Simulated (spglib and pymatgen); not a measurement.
Simulated powder pattern, Cu Kα1, λ = 1.54056 Å (kinematic, ideal powder, no thermal factors, no anomalous dispersion; the 14 strongest lines at most, above 1 %, up to 2θ = 90°):

| 2θ (°) | I/Imax (%) |
|---|---|
| 16.32 | 100 |
| 18.93 | 54 |
| 19.18 | 59 |
| 27.07 | 45 |
| 35.73 | 91 |
| 41.90 | 89 |
| 42.79 | 58 |
| 43.27 | 43 |
| 43.47 | 62 |
| 44.63 | 72 |
| 44.83 | 64 |
| 45.02 | 53 |
| 45.34 | 55 |
| 47.18 | 45 |

### Question
Pick the candidate that matches the pattern.
A. La4MgCo, F-43m (No. 216), a = b = c = 14.1786 Å, α = β = γ = 90.00°
B. Nd4MgCo, F-43m (No. 216), a = b = c = 13.9397 Å, α = β = γ = 90.00°
C. Mg3Ga7Co2, C2/c (No. 15), a = 8.9762 Å, b = 9.3683 Å, c = 9.2682 Å, α = γ = 90.00°, β = 93.75°
D. Tb4MgCo, F-43m (No. 216), a = b = c = 13.5325 Å, α = β = γ = 90.00°

### Answer
C, Mg3Ga7Co2, C2/c (No. 15), a = 8.9762 Å, b = 9.3683 Å, c = 9.2682 Å, α = γ = 90.00°, β = 93.75°

Other candidates: Nd4MgCo, DFT-relaxed, Materials Project mp-1210019; Tb4MgCo, DFT-relaxed, Materials Project mp-1208464; La4MgCo, DFT-relaxed, Materials Project mp-569582.

The structure is the DFT-relaxed one (GGA, GGA+U or r2SCAN) of Materials Project entry mp-571626. Worked out with spglib and pymatgen to 0.01 Å.
